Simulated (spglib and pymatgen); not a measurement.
Film: TcRu, P-6m2 (No. 187), a = b = 2.7249 Å, c = 4.3129 Å, α = β = 90.00°, γ = 120.00°.

Substrate: CaF2, Fm-3m (No. 225), a = b = c = 5.5160 Å, α = β = γ = 90.00°; face (001).

Task: How well do low-index faces of TcRu match CaF2 (001)? Give a small common cell within about 3 % in length and 1 % in angle.

Result: This is not unique; one that fits is lattice matching after Zur and McGill, cells up to 250 Å², about 3 % in length and 1 % in angle, strain as put on the film; geometry alone, chemistry at the interface ignored.

```
film face  film meshes  substrate meshes  area (Å²)  side 1 (Å)  side 2 (Å)  angle (°)  strain 1 (%)  strain 2 (%)
---------  -----------  ----------------  ---------  ----------  ----------  ---------  ------------  ------------
(001)               12                 5       76.1        5.52       14.06       78.7          +1.2          -2.5
(100)               10                 8      121.7        5.52       22.06       90.0          +1.2          +2.3
(110)               11                15      228.2       14.06       16.55       78.7          +2.1          -0.2
(101)                8                 7      106.5        5.52       19.50       81.9          +1.2          -1.8
```

CaF2: Coordinates from mp-2741 of the Materials Project (computed, not measured).

The structure is the DFT-relaxed one (GGA, GGA+U or r2SCAN) of Materials Project entry mp-1217363. (spglib and pymatgen; tolerance 0.01 Å.)
